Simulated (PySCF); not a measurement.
Gas-phase reaction: GeO + 3 Cl → GeCl₃ + O

Computed with PySCF and rigid-rotor harmonic-oscillator thermochemistry at 1 bar. † marks an energy on the PBE0/def2-TZVP geometry and frequencies; other levels use their own. MP2 freezes the core. 6-31G* has spherical d functions here. Open shells (unrestricted): Cl (multiplicity 2, electronic degeneracy 6), GeCl₃ (multiplicity 2), O (multiplicity 3, electronic degeneracy 9); the rest are closed-shell singlets. Spin-orbit splitting is ignored; it lowers the true energy and changes the entropy of Cl, O. B3LYP is the form with VWN-RPA correlation. Ge: all electrons, no relativistic terms. GeCl₃: computed as isolated molecules; such fragments, hydroxides, amides, oligomers or adducts are transient or little studied in the gas. MP2 isn't extrapolated to the basis-set limit; its ΔH°(298 K) is -279.0 kJ in def2-SVP and -327.9 kJ in def2-TZVPP. The harmonic model lacks anharmonicity and excited electronic states, which grow with temperature; levels with a mode under 35 cm⁻¹ are left out.

```csv
level,"ΔE electronic, kJ","ΔH°(298 K), kJ","ΔS°(298 K), J/K","ΔG°(1000 K), kJ"
B3LYP/def2-TZVP†,-311,-311,-231,-82
BLYP/def2-TZVP†,-268,-268,-231,-40
HF/6-31G*,-373,-373,-234,-141
MP2/def2-TZVPP†,-328,-328,-231,-100
PBE0/def2-QZVP†,-375,-375,-231,-147
ωB97M-V/def2-TZVP†,-363,-363,-231,-134
```
ΔH° is lowest at PBE0/def2-QZVP† and highest at BLYP/def2-TZVP†. No reference value is set beside these.
